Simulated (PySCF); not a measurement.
Gas-phase reaction: Ge2O2 + 2 Br2 → 2 GeBr2 + 2 O

Computed with PySCF and rigid-rotor harmonic-oscillator thermochemistry at 1 bar. † marks an energy on the PBE0/def2-TZVP geometry and frequencies; other levels use their own. CCSD(T) freezes the core. 6-31G* has spherical d functions here. Open shells (unrestricted): O (multiplicity 3, electronic degeneracy 9); the rest are closed-shell singlets. Spin-orbit splitting is ignored; it lowers the true energy and changes the entropy of O. B3LYP is the form with VWN-RPA correlation. Br, Ge: all electrons, no relativistic terms. Ge2O2: computed as isolated molecules; such fragments, hydroxides, amides, oligomers or adducts are transient or little studied in the gas. CCSD(T) isn't extrapolated to the basis-set limit; its ΔH°(298 K) is 450.4 kJ in def2-SVP and 532.4 kJ in def2-TZVPP. The harmonic model lacks anharmonicity and excited electronic states, which grow with temperature; levels with a mode under 35 cm⁻¹ are left out. Soft modes under 120 cm⁻¹ make the harmonic entropy rough for GeBr2.

ΔH° and ΔS° at 298 K: B3LYP/6-31G* 494 kJ, 172 J/K; BLYP/def2-TZVP† 579 kJ, 173 J/K; CCSD(T)/def2-TZVPP† 532 kJ, 173 J/K.

Problem. With the heat capacities included, give log10 K (1 bar) at 500, 1400, 1600, 1800, 2500 K from B3LYP/6-31G*, BLYP/def2-TZVP†, CCSD(T)/def2-TZVPP†.

Solution. 
```
T (K)  B3LYP/6-31G*  BLYP/def2-TZVP†  CCSD(T)/def2-TZVPP†
-----  ------------  ---------------  -------------------
500           -42.6            -51.4                -46.5
1400           -9.2            -12.3                -10.5
1600           -6.8             -9.5                 -8.0
1800           -5.0             -7.4                 -6.0
2500           -1.0             -2.7                 -1.7
```
